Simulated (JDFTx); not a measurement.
An input for JDFTx (a modified build) (Co(100), linear PCM (GLSSA13), water, 1 M NaF; bohr, hartree) and the course of its log:

```
lattice \
  4.6946188891 0.0000000000 0.0000000000 \
  0.0000000000 4.6946188891 0.0000000000 \
  0.0000000000 0.0000000000 43.4637008664
coords-type Lattice
ion Co 0.0000000000 0.0000000000 -0.1527526090 0
ion Co 0.5000000000 0.5000000000 -0.0763763040 0
ion Co 0.0000000000 0.0000000000 0.0000000000 0
ion Co 0.5000000000 0.5000000000 0.0763763040 0
ion Co 0.0000000000 0.0000000000 0.1527526090 0
ion-species pseudo/co_pbe_v1.2.upf
elec-cutoff 20 100
elec-ex-corr gga-PBE
coulomb-interaction Slab 001
coulomb-truncation-embed 0 0 0
kpoint-folding 4 4 1
elec-smearing Fermi 0.004
elec-n-bands 58
spintype z-spin
elec-initial-magnetization 8.5 no
initial-magnetic-moments Co 1.7 1.7 1.7 1.7 1.7
electronic-scf nIterations 100 energyDiffThreshold 1e-08 mixFraction 0.3
fluid LinearPCM
pcm-variant GLSSA13
fluid-solvent H2O
fluid-cation Na+ 1
fluid-anion F- 1
fluid-minimize nIterations 400 knormThreshold 1e-11
wavefunction read vac.wfns
elec-initial-eigenvals vac.eigenvals
dump-name f0.$VAR
dump End State Ecomponents EigStats BandEigs Forces ElecDensity IonicPositions Fillings Kpoints Dtot FluidDebug BoundCharge FluidDensity
```

```
[one cycle in 5 is shown, and the last three; fluid-solver lines are left out]
	FillingsUpdate:  mu: -0.155131537  nElectrons: 85.000000  magneticMoment: [ Abs: 9.08750  Tot: +8.18733 ]
SCF: Cycle:  0   F: -743.432047073335070   dF: +8.883e-06   |Residual|: 2.321e-03   |deigs|: 3.306e-05
	FillingsUpdate:  mu: -0.154782156  nElectrons: 85.000000  magneticMoment: [ Abs: 9.09037  Tot: +8.18753 ]
SCF: Cycle:  5   F: -743.432066694787636   dF: +3.908e-07   |Residual|: 5.368e-04   |deigs|: 1.044e-04
	FillingsUpdate:  mu: -0.154574533  nElectrons: 85.000000  magneticMoment: [ Abs: 9.09037  Tot: +8.18805 ]
SCF: Cycle: 10   F: -743.432067419256555   dF: +7.397e-08   |Residual|: 1.477e-04   |deigs|: 1.105e-04
	FillingsUpdate:  mu: -0.154584965  nElectrons: 85.000000  magneticMoment: [ Abs: 9.09026  Tot: +8.18840 ]
SCF: Cycle: 15   F: -743.432067535710189   dF: -7.819e-08   |Residual|: 6.692e-05   |deigs|: 2.403e-05
	FillingsUpdate:  mu: -0.154606506  nElectrons: 85.000000  magneticMoment: [ Abs: 9.09022  Tot: +8.18850 ]
SCF: Cycle: 20   F: -743.432067539874424   dF: +4.490e-09   |Residual|: 5.180e-05   |deigs|: 3.881e-05
	FillingsUpdate:  mu: -0.154612651  nElectrons: 85.000000  magneticMoment: [ Abs: 9.09019  Tot: +8.18853 ]
SCF: Cycle: 25   F: -743.432067534659836   dF: -1.788e-07   |Residual|: 6.023e-05   |deigs|: 2.158e-05
	FillingsUpdate:  mu: -0.154612418  nElectrons: 85.000000  magneticMoment: [ Abs: 9.09019  Tot: +8.18853 ]
SCF: Cycle: 30   F: -743.432067513272159   dF: +3.307e-08   |Residual|: 8.992e-05   |deigs|: 1.263e-05
	FillingsUpdate:  mu: -0.154606143  nElectrons: 85.000000  magneticMoment: [ Abs: 9.09019  Tot: +8.18853 ]
SCF: Cycle: 35   F: -743.432067545088444   dF: +7.602e-10   |Residual|: 2.540e-05   |deigs|: 6.477e-06
	FillingsUpdate:  mu: -0.154621977  nElectrons: 85.000000  magneticMoment: [ Abs: 9.09019  Tot: +8.18853 ]
SCF: Cycle: 40   F: -743.432067333802820   dF: +2.115e-07   |Residual|: 2.379e-04   |deigs|: 2.181e-05
	FillingsUpdate:  mu: -0.154612599  nElectrons: 85.000000  magneticMoment: [ Abs: 9.09019  Tot: +8.18853 ]
SCF: Cycle: 45   F: -743.432067521889962   dF: -9.118e-08   |Residual|: 8.886e-05   |deigs|: 1.887e-05
	FillingsUpdate:  mu: -0.154590182  nElectrons: 85.000000  magneticMoment: [ Abs: 9.09018  Tot: +8.18854 ]
SCF: Cycle: 50   F: -743.432067540880325   dF: -2.844e-08   |Residual|: 5.666e-05   |deigs|: 2.721e-05
	FillingsUpdate:  mu: -0.154610300  nElectrons: 85.000000  magneticMoment: [ Abs: 9.09018  Tot: +8.18854 ]
SCF: Cycle: 55   F: -743.432067523717251   dF: +1.678e-08   |Residual|: 1.039e-04   |deigs|: 6.649e-06
	FillingsUpdate:  mu: -0.154600069  nElectrons: 85.000000  magneticMoment: [ Abs: 9.09019  Tot: +8.18853 ]
SCF: Cycle: 60   F: -743.432067534447924   dF: -1.866e-08   |Residual|: 8.985e-05   |deigs|: 2.161e-05
	FillingsUpdate:  mu: -0.154614156  nElectrons: 85.000000  magneticMoment: [ Abs: 9.09019  Tot: +8.18853 ]
SCF: Cycle: 65   F: -743.432067519357020   dF: -4.424e-07   |Residual|: 1.119e-04   |deigs|: 1.571e-05
	FillingsUpdate:  mu: -0.154605436  nElectrons: 85.000000  magneticMoment: [ Abs: 9.09019  Tot: +8.18854 ]
SCF: Cycle: 70   F: -743.432067543960670   dF: -2.370e-09   |Residual|: 5.113e-05   |deigs|: 8.401e-06
	FillingsUpdate:  mu: -0.154625651  nElectrons: 85.000000  magneticMoment: [ Abs: 9.09019  Tot: +8.18853 ]
SCF: Cycle: 75   F: -743.432067515327276   dF: +8.122e-09   |Residual|: 8.356e-05   |deigs|: 3.308e-05
	FillingsUpdate:  mu: -0.154589297  nElectrons: 85.000000  magneticMoment: [ Abs: 9.09018  Tot: +8.18853 ]
SCF: Cycle: 80   F: -743.432067544484880   dF: -3.445e-08   |Residual|: 3.863e-05   |deigs|: 2.861e-05
	FillingsUpdate:  mu: -0.154619123  nElectrons: 85.000000  magneticMoment: [ Abs: 9.09019  Tot: +8.18853 ]
SCF: Cycle: 85   F: -743.432067508769705   dF: -2.813e-08   |Residual|: 9.667e-05   |deigs|: 2.511e-05
	FillingsUpdate:  mu: -0.154607291  nElectrons: 85.000000  magneticMoment: [ Abs: 9.09019  Tot: +8.18853 ]
SCF: Cycle: 90   F: -743.432067532721589   dF: -2.094e-08   |Residual|: 7.215e-05   |deigs|: 1.183e-05
	FillingsUpdate:  mu: -0.154605944  nElectrons: 85.000000  magneticMoment: [ Abs: 9.09019  Tot: +8.18853 ]
SCF: Cycle: 95   F: -743.432067530960808   dF: -3.490e-08   |Residual|: 6.306e-05   |deigs|: 3.185e-05
	FillingsUpdate:  mu: -0.154594056  nElectrons: 85.000000  magneticMoment: [ Abs: 9.09019  Tot: +8.18853 ]
SCF: Cycle: 97   F: -743.432067455282663   dF: +8.553e-08   |Residual|: 1.241e-04   |deigs|: 9.169e-06
	FillingsUpdate:  mu: -0.154616192  nElectrons: 85.000000  magneticMoment: [ Abs: 9.09019  Tot: +8.18853 ]
SCF: Cycle: 98   F: -743.432067505290433   dF: -5.001e-08   |Residual|: 1.052e-04   |deigs|: 2.261e-05
	FillingsUpdate:  mu: -0.154596539  nElectrons: 85.000000  magneticMoment: [ Abs: 9.09019  Tot: +8.18853 ]
SCF: Cycle: 99   F: -743.432067546532039   dF: -4.124e-08   |Residual|: 3.107e-05   |deigs|: 1.936e-05
SCF: None of the convergence criteria satisfied after 100 iterations.
IonicMinimize: Iter:   0  F: -743.432067546532039  |grad|_K:  0.000e+00
IonicMinimize: Converged (|grad|_K<1.000000e-04).
```

This run gave no converged result. The loop ran out of cycles short of its threshold. It has stalled and not diverged: the last ten energies span 1e-07 Ha, so the total is near its end, but levels, forces and charges aren't shown converged.
